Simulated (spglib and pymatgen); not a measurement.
Space group P6₃/mmc (No. 194); a = 5.3027 Å, b = 5.3027 Å, c = 7.2939 Å, α = 90.00°, β = 90.00°, γ = 120.00°

| atom | site | symmetry | x | y | z |
|---|---|---|---|---|---|
| K | 2c | -6m2 | 0.3333 | 0.6667 | 0.2500 |
| K | 2a | -3m. | 0.0000 | 0.0000 | 0.0000 |
| S | 2d | -6m2 | 0.6667 | 0.3333 | 0.2500 |

**Question.** What layers does a cut along (110) meet, and what is the surface unit cell?

**Answer.** Surface mesh 7.294 Å × 9.185 Å, angle 90.0°, area 66.99 Å². The stacking repeats (up to a lateral shift) every 2.651 Å. Layers (atoms within 0.1 Å grouped), per mesh:

```csv
layer,height (Å),atoms,formal charge,gap to next (Å)
1,0.00,K4 S2,0,2.65
```

With formal charges K +1, S -2: every layer is neutral, Tasker type I (non-polar).

The structure is the DFT-relaxed one (GGA, GGA+U or r2SCAN) of Materials Project entry mp-559278. (spglib and pymatgen; tolerance 0.01 Å.)
